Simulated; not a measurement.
# What CaSiS3 (built on the sites of a database entry of CaSnO3) distorts into, part 3 of 3

Aim: this structure of CaSiS3 (built on the sites of a database entry of CaSnO3) is to be tested for unstable modes, and one is followed downhill.

DFT LDA, scalar-relativistic, plane waves, PAW.

So far. Step 4 (The mode frozen in, largest atomic shift 0.6 Å): The run ends at a pressure of 0.58 GPa, with forces up to 2.8 eV/Å. Step 5 (Energy along the mode, all amplitudes (two of the runs …): The lowest of the steps tried is the last one, at 0.6 Å, 283 meV/atom below the parent; the bottom of the well need not coincide with a step.

The structure was built from a prototype and need not be the compound's stable phase.

## 6. Relaxing from the distorted cell (continued)

The steps of the relaxation (22 of 23):

| step | energy less that of the first step (eV) | largest force component (eV/Å) | pressure (GPa) | volume (Å³) |
| --- | --- | --- | --- | --- |
| 1 | 0.0000 | 1.6453 | 0.58 | 248.33 |
| 2 | -2.0500 | 1.8033 | 0.67 | 252.46 |
| 3 | -4.2002 | 1.3845 | 2.08 | 254.22 |
| 4 | -5.8783 | 0.6419 | 3.90 | 263.99 |
| 5 | -6.6964 | 0.4888 | 1.81 | 285.55 |
| 6 | -7.1064 | 0.3406 | 2.21 | 300.84 |
| 7 | -7.4932 | 0.2992 | 0.17 | 319.12 |
| 8 | -7.8972 | 0.1310 | 1.05 | 331.61 |
| 9 | -8.2127 | 0.1784 | 0.64 | 340.10 |
| 10 | -8.4943 | 0.2030 | 0.38 | 338.50 |
| 11 | -8.6455 | 0.1853 | 0.91 | 329.98 |
| 13 | -8.6946 | 0.0348 | -0.05 | 337.29 |
| 14 | -8.6953 | 0.0032 | 0.01 | 336.20 |
| 15 | -8.6952 | 0.0115 | -0.01 | 336.43 |
| 16 | -8.6953 | 0.0004 | 0.00 | 336.34 |
| 17* | -8.8680 | 0.0034 | 0.51 | 336.34 |
| 18 | -8.9046 | 0.0236 | 0.14 | 341.06 |
| 19 | -8.9258 | 0.0186 | -0.02 | 344.31 |
| 20 | -8.9262 | 0.0027 | -0.02 | 344.15 |
| 21 | -8.9262 | 0.0052 | 0.01 | 344.08 |
| 22 | -8.9262 | 0.0005 | 0.00 | 344.02 |
| 23* | -8.9270 | 0.0005 | 0.00 | 344.02 |

Relaxation steps marked * repeat the geometry before them on a plane-wave basis chosen anew for their cell, so energy and pressure can jump there. Other such steps can lie between the rows shown. Relaxation step 15 was tried and not accepted.

Forces are held to the 12 operations that the run works with; a distortion that breaks them can't arise in this run.

| cell as run | before | after | change |
| --- | --- | --- | --- |
| a (Å) | 7.055 | 7.099 | +0.6 % |
| b (Å) | 7.055 | 7.099 | +0.6 % |
| c (Å) | 7.055 | 8.884 | +25.9 % |
| β (°) | 60.00 | 66.45 | +10.7 % |
| volume (Å³/atom) | 24.83 | 34.40 | +38.5 % |

The atoms that moved most (Å, as changes of fractional coordinates times the final cell):

| atom | dx | dy | dz | length |
| --- | --- | --- | --- | --- |
| Si3 | -1.335 | 1.335 | 1.335 | 2.312 |
| Si4 | 1.335 | -1.335 | -1.335 | 2.312 |
| S7 | 0.007 | 0.037 | -0.007 | 0.038 |
| S9 | 0.007 | -0.007 | 0.037 | 0.038 |
| S8 | -0.007 | -0.037 | 0.007 | 0.038 |
| S10 | -0.007 | 0.007 | -0.037 | 0.038 |
| S5 | 0.037 | 0.007 | 0.007 | 0.038 |
| S6 | -0.037 | -0.007 | -0.007 | 0.038 |

The relaxed structure:

```xyz
10
Lattice="5.0199 5.0199 0.0000 5.0199 0.0000 5.0199 6.2239 -1.2040 -6.2239" Properties=species:S:1:pos:R:3 pbc="T T T"
Ca    8.4329    1.6069   -3.4130
Ca    7.8309    2.2089    2.2089
Si   -1.8090    1.8090    1.8090
Si    7.4309   -2.4110   -2.4110
S     5.6956    1.7248   -3.2951
S     4.9463    2.6931    2.6931
S     2.3268    0.0736    2.6931
S     3.2951   -0.6757   -3.2951
S     2.3268    2.6931    0.0736
S     8.3150    1.7248   -0.6757
```

Numbers from this step:

```
pressure          : 0.001427 GPa
volume per atom   : 34.40 Å³
gap on the k-mesh : 0.3644 eV
```

ELF in the ac plane of the conventional cell at fractional y = 0.000, with atoms of Ca and Si and S within 0.2 Å of it. It is the smooth field of the valence electrons, not physical close to the nuclei.

Ten even steps from '0' (0.00) to '9' (0.89), each cell a mean:
```
77411222000012321267
23467888400268987532
34788898510379988863
56654332100012345666
22100135677764200112
00001589953899730000
00001478998998520000
00000012333321000000
00012222000012221000
00257887410268986310
10269998510269997410
88512332100012321378
87423443100124442267
00369998510379998410
00146887410268875300
00001111000001110000
00000023455542100000
00001579987998630000
00001589964899630000
33210023566543100123
56765543100024456765
34788998510379988763
22357887400268876432
88511111000001110378
```
Columns run along a (7.1 Å), rows up along c (23.6 Å), edges of the conventional cell, whose origin can differ from the input's. Atoms in or near the plane, at fractional coordinates: Ca at (0.00, 0.50), Ca at (0.00, 0.00), Si at (0.00, 0.88), Si at (0.00, 0.12), S at (0.49, 0.76), S at (0.51, 0.24).

Valence density in the ac plane of the conventional cell at fractional y = 0.000, with atoms of Ca and Si and S within 0.2 Å of it. It is the smooth field of the valence electrons, not physical close to the nuclei.

Ten steps, logarithmic in the rise over the least value, from '0' (0.0 e/Å³) to '9' (4.2 e/Å³), each cell a mean:
```
98521110000000112479
44444432100123444444
34555543210123455553
33332221111111223333
10000112445432100001
00000135666764210000
00000123566543100000
00000000111110000000
00000000000000000000
01123332111123333210
22234443211123444322
98632221100011222479
98532221100112222479
12234443211124444321
00122332110122332110
00000000000000000000
00000001122210000000
00000124666653100000
00000135666664210000
11100112344321100111
34433221110112233443
34555543211124555554
43334332100012344334
98621100000000012479
```
Columns run along a (7.1 Å), rows up along c (23.6 Å), edges of the conventional cell, whose origin can differ from the input's. Atoms in or near the plane, at fractional coordinates: Ca at (0.00, 0.50), Ca at (0.00, 0.00), Si at (0.00, 0.88), Si at (0.00, 0.12), S at (0.49, 0.76), S at (0.51, 0.24).

Electrostatic potential energy in the ac plane of the conventional cell at fractional y = 0.000, with atoms of Ca and Si and S within 0.2 Å of it. With pseudopotentials it is smooth inside the atoms' cores, unlike the true potential.

Values in eV, 13 rows by 16 columns, each cell a mean:
```
-17 -11  -1   3   5   6   7   7   7   7   6   5   4   1  -7 -16
-33 -22  -3   1   3   5   7   7   7   7   6   4   2   0 -13 -31
  3   4   6   7   7   6   0  -9 -10  -4   4   7   7   6   5   4
  7   7   7   7   7   5  -4 -14 -14  -9   3   7   7   7   7   7
  7   7   7   7   6   6   6   6   6   6   6   6   7   7   7   7
  2   3   4   3   3   5   6   7   7   7   6   4   3   4   4   2
-33 -23  -4   3   5   6   7   7   7   7   7   6   4   0 -15 -31
  4   4   4   4   3   5   6   7   7   7   6   4   3   4   4   4
  7   7   7   7   7   6   6   6   6   6   6   6   7   7   7   7
  7   7   7   7   7   5  -6 -18 -18 -12   3   7   7   7   7   7
  1   3   5   6   7   6   2  -5  -7  -1   5   7   7   6   4   2
-32 -22  -3   1   2   5   7   7   7   7   6   3   1   0 -13 -30
-20 -14  -2   3   5   6   7   7   7   7   7   5   4   1  -9 -19
```
Columns run along a (7.1 Å; values clipped at the 3rd and 97th percentile), rows up along c (23.6 Å), edges of the conventional cell, whose origin can differ from the input's. Atoms in or near the plane, at fractional coordinates: Ca at (0.00, 0.50), Ca at (0.00, 0.00), Si at (0.00, 0.88), Si at (0.00, 0.12), S at (0.49, 0.76), S at (0.51, 0.24).

The distorted start has space group R-3m; the relaxation ends in R-3m.

## 7. Outcome

```
unstable mode of the parent                                                      : q = (-0.5, -0.5, -0.5), 239i cm⁻¹
depth at the lowest point sampled                                                : 283 meV/atom
largest atomic shift at that point                                               : 0.6 Å
space group reached (within 0.01 Å)                                              : R-3m
energy gained over the parent (first relaxation, on the mesh of the frozen mode) : 1176 meV/atom
volume per atom, phase reached                                                   : 34.4 Å³
gap on the k-mesh, phase reached                                                 : 0.364 eV
```

In words: Along this mode the structure falls into R-3m, 1176 meV/atom below the parent. At the parent's cell the well is 283.2 meV/atom deep on the steps tried, with its lowest point at a shift of 0.6 Å. That is the last step tried, so the steps alone don't bracket the bottom of the well. Relaxing atoms and cell changes the gain by +893.03 meV/atom against the lowest step (energies at zero smearing). Most of the total comes from this relaxation. The modes of the phase reached were not computed on this path. Of the 6 patterns followed to their end from this parent, this one ends 285 meV/atom above the lowest, Imma. Each path keeps the symmetry of its pattern, so a lower phase may lie along a pattern not tried. With no gap, or one that is small against the smearing, the frequencies hang on the k mesh and the smearing, most of all near Kohn anomalies. The volume moved by more than a tenth on the k mesh of the start, so the energy gain is rough. A phonon run warned that its eigensolver left some bands unconverged in a pass. The starting cell was built on a prototype and not taken from a measurement, so the phase need not exist.

Wall times in the study that this comes from, which may hold more runs than are used here (LDA, CaSiS3, cutoff 420 eV), all on 4 threads of Arm Neoverse V2, shared host:

| run | atoms | k-mesh | q-mesh | runs | wall time |
| --- | --- | --- | --- | --- | --- |
| SCF | 5 | 4×4×4 | – | 1 | 0.86 s |
| cell relaxation | 5 | 6×6×6 | – | 8 | 1.9 s to 2.1 min each |
| DFPT phonons | 5 | 6×6×6 | – | 1 | 17 s |
| DFPT phonons | 5 | 6×6×6 | 2×2×2 | 1 | 91 s |
| SCF | 10 | 6×6×6 | – | 24 | 2 to 8.3 s each |
| cell relaxation | 10 | 6×6×6 | – | 3 | 84 s to 2.3 min each |
| SCF | 5 | 6×6×6 | – | 24 | 0.88 to 3.3 s each |
| cell relaxation | 5 | 8×8×6 | – | 1 | 28 s |
| DFPT phonons | 5 | 8×8×6 | – | 1 | 48 s |
| DFPT phonons and Raman tensors | 5 | 6×6×6 | – | 1 | 3.5 min |

[Logs are printed without paths, hosts, clocks, repeated set-up lines and the standing remarks that a program may print on its own settings, such as how far it seeks lower states.]

[Hosts, paths, dates, database ids (printed as entryN), source tags and the programs' standing remarks are cut or masked in the printed files.]
